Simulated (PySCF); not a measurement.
Gas-phase reaction: 2 InF + O = In2O + F2

Method: PySCF energies plus ideal-gas RRHO corrections (1 bar). † marks an energy on the PBE0/def2-TZVP geometry and frequencies; other levels use their own. Open shells (unrestricted): O (multiplicity 3); the rest are closed-shell singlets. Spin-orbit splitting is ignored; it lowers the true energy and changes the entropy of O. B3LYP is the form with VWN-RPA correlation. In: scalar-relativistic def2 core potential, no spin-orbit coupling.

```csv
level,"ΔH°(298 K), kJ"
B3LYP/def2-TZVP†,158
BLYP/def2-TZVP†,121
HF/def2-TZVP†,___
M06-2X/def2-TZVP†,___
PBE/def2-SVP,65
PBE/def2-TZVP†,95
PBE0/def2-QZVP†,158
PBE0/def2-SVP†,134
PBE0/def2-TZVP,___
r2SCAN/def2-TZVP†,___
LDA/def2-TZVP†,6
```

What belongs in the gaps?


- HF/def2-TZVP†, ΔH°(298 K), kJ: 423
- M06-2X/def2-TZVP†, ΔH°(298 K), kJ: 161
- PBE0/def2-TZVP, ΔH°(298 K), kJ: 152
- r2SCAN/def2-TZVP†, ΔH°(298 K), kJ: 138
